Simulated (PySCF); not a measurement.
Gas-phase reaction: C₄H₈ (isobutene) + 2 C₃H₈ ⇌ 2 CH₃C(CH₃)₂CH₃

Energies from PySCF (xtb for GFN2), thermal terms from the rigid-rotor harmonic-oscillator model, ideal gas at 1 bar. 'Table' is the NASA 1993 thermochemical table (part measured, part estimated). 6-31G* has spherical d functions here. All species are closed-shell singlets. B3LYP is the form with VWN-RPA correlation. The harmonic model lacks anharmonicity and excited electronic states, which grow with temperature; levels with a mode under 35 cm⁻¹ are left out. Internal rotation in C₄H₈ (isobutene), C₃H₈, CH₃C(CH₃)₂CH₃ is treated as a harmonic vibration of one conformer, which makes the entropy rough. The table's entry may be an old estimate for CH₃C(CH₃)₂CH₃ (not checked at source).

ΔH° and ΔS° at 298 K: table -108 kJ, -224 J/K; B3LYP/6-31G* -74 kJ, -216 J/K; GFN2-xTB -138 kJ, -215 J/K; HF/6-31G* -71 kJ, -221 J/K.

### Question
With the heat capacities included, give log10 K at 500, 800, 1600, 1800, 2500 K for each.

### Answer
| T (K) | table | B3LYP/6-31G* | GFN2-xTB | HF/6-31G* |
|---|---|---|---|---|
| 500 | -0.4 | -3.5 | 3.2 | -4.1 |
| 800 | -4.3 | -6.2 | -2.0 | -6.7 |
| 1600 | -6.9 | -8.3 | -6.2 | -8.7 |
| 1800 | -7.1 | -8.4 | -6.6 | -8.8 |
| 2500 | -7.0 | -8.8 | -7.5 | -9.2 |
Ten kJ in ΔG° is worth 1.04 decades in K at 500 K and 0.21 at 2500 K. Holding ΔH° and ΔS° at their 298 K values would give -9.5 (table), -9.7 (B3LYP/6-31G*), -8.4 (GFN2-xTB) at 2500 K.
